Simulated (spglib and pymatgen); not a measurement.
**Ce2SnSe4 in Pnma**

Space group Pnma (No. 62); a = 12.274 Å, b = 4.300 Å, c = 15.317 Å, α = 90.00°, β = 90.00°, γ = 90.00°

```csv
atom,site,symmetry,x,y,z
Ce,4c,.m.,0.1039,0.2500,0.5960
Ce,4c,.m.,0.0621,0.2500,0.1029
Sn,4c,.m.,0.2365,0.2500,0.8381
Se,4c,.m.,0.0571,0.2500,0.4096
Se,4c,.m.,0.0177,0.2500,0.7880
Se,4c,.m.,0.3418,0.2500,0.4885
Se,4c,.m.,0.2661,0.2500,0.1962
```

**Question.** Describe the stacking of atomic layers parallel to (011) and the surface mesh of an ideal cut.

**Answer.** Surface mesh 12.274 Å × 15.909 Å, angle 90.0°, area 195.27 Å². The stacking repeats (up to a lateral shift) every 4.140 Å. Layers (atoms within 0.1 Å grouped), per mesh:

```json
[
 {"layer": "1", "height (Å)": "0.00", "atoms": "Se2", "formal charge": "-4", "gap to next (Å)": "0.41"},
 {"layer": "2", "height (Å)": "0.41", "atoms": "Ce2 Se2", "formal charge": "+2", "gap to next (Å)": "0.35"},
 {"layer": "3", "height (Å)": "0.76", "atoms": "Se2", "formal charge": "-4", "gap to next (Å)": "0.45"},
 {"layer": "4", "height (Å)": "1.21", "atoms": "Ce2", "formal charge": "+6", "gap to next (Å)": "0.27"},
 {"layer": "5", "height (Å)": "1.48", "atoms": "Sn2", "formal charge": "+4", "gap to next (Å)": "0.21"},
 {"layer": "6", "height (Å)": "1.69", "atoms": "Se2", "formal charge": "-4", "gap to next (Å)": "0.31"},
 {"layer": "7", "height (Å)": "2.00", "atoms": "Se2", "formal charge": "-4", "gap to next (Å)": "0.21"},
 {"layer": "8", "height (Å)": "2.21", "atoms": "Sn2", "formal charge": "+4", "gap to next (Å)": "0.27"},
 {"layer": "9", "height (Å)": "2.48", "atoms": "Ce2", "formal charge": "+6", "gap to next (Å)": "0.45"},
 {"layer": "10", "height (Å)": "2.93", "atoms": "Se2", "formal charge": "-4", "gap to next (Å)": "0.35"},
 {"layer": "11", "height (Å)": "3.28", "atoms": "Se2 Ce2", "formal charge": "+2", "gap to next (Å)": "0.41"},
 {"layer": "12", "height (Å)": "3.69", "atoms": "Se2", "formal charge": "-4", "gap to next (Å)": "0.45"}
]
```

With formal charges Ce +3, Sn +2, Se -2: the layers are charged, but a repeat unit that starts at layer 1 has no dipole, Tasker type II (non-polar for that cut).

Coordinates from mp-1006368 of the Materials Project (computed, not measured). Worked out with spglib and pymatgen to 0.01 Å.
